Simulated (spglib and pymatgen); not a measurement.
Film: HoCdAu, P-62m (No. 189), a = b = 7.6652 Å, c = 3.9363 Å, α = β = 90.00°, γ = 120.00°.

Substrate: Cu, Fm-3m (No. 225), a = b = c = 3.5774 Å, α = β = γ = 90.00°; face (001).

### Question
How well do low-index faces of HoCdAu match Cu (001)? Give a small common cell within about 3 % in length and 1 % in angle.

### Answer
Several could match; the one computed here: lattice matching after Zur and McGill, cells up to 250 Å², about 3 % in length and 1 % in angle, strain as put on the film; geometry alone, chemistry at the interface ignored.

```tsv
film face	film meshes	substrate meshes	area (Å²)	side 1 (Å)	side 2 (Å)	angle (°)	strain 1 (%)	strain 2 (%)
(001)	none	–	–	–	–	–	–	–
(100)	5	24	153.6	7.59	20.24	90.0	-1.0	+2.8
(110)	4	33	211.2	13.62	16.20	73.1	-1.6	+2.9
(101)	2	18	115.2	7.59	15.18	90.0	-1.0	-1.7
```

Cu: The structure is the DFT-relaxed one (GGA, GGA+U or r2SCAN) of Materials Project entry mp-30.

Coordinates from mp-1205778 of the Materials Project (computed, not measured). By spglib and pymatgen, symprec 0.01 Å.
